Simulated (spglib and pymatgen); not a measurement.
Consider the following.

```cif
data_Nb2O8Tb2
_chemical_formula_sum 'Tb2 Nb2 O8'
_space_group_name_H-M_alt 'P 1'
_space_group_IT_number 1
_cell_length_a 6.57060
_cell_length_b 6.57060
_cell_length_c 5.12268
_cell_angle_alpha 111.168
_cell_angle_beta 111.168
_cell_angle_gamma 114.353
loop_
_space_group_symop_operation_xyz
  'x, y, z'
loop_
_atom_site_label
_atom_site_type_symbol
_atom_site_fract_x
_atom_site_fract_y
_atom_site_fract_z
_atom_site_occupancy
Tb1 Tb 0.12857 0.87143 0.25000 1
Tb2 Tb 0.87143 0.12857 0.75000 1
Nb1 Nb 0.60774 0.39226 0.25000 1
Nb2 Nb 0.39226 0.60774 0.75000 1
O1 O 0.44993 0.87263 0.66201 1
O2 O 0.55007 0.12737 0.33799 1
O3 O 0.12737 0.55007 0.83799 1
O4 O 0.87263 0.44993 0.16201 1
O5 O 0.22067 0.28419 0.29512 1
O6 O 0.77933 0.71581 0.70488 1
O7 O 0.71581 0.77933 0.20488 1
O8 O 0.28419 0.22067 0.79512 1
```

**Question.** What is the symmetry of this crystal? Give space group, standard cell and sites.

**Answer.** Monoclinic, point group 2/m, Pearson symbol mS24; the primitive cell holds 12 atoms. Sites, in one of the equivalent choices of origin:

Space group C2/c (No. 15); a = 7.1232 Å, b = 11.0432 Å, c = 5.1227 Å, α = γ = 90.00°, β = 131.77°

```tsv
atom	site	symmetry	x	y	z
Tb	4e	2	0.0000	0.1286	0.2500
Nb	4e	2	0.0000	0.6077	0.2500
O	8f	1	0.3387	0.2113	0.3380
O	8f	1	0.2476	0.4682	0.2049
```

Structure: Materials Project mp-12647, relaxed with DFT. (spglib and pymatgen; tolerance 0.01 Å.)
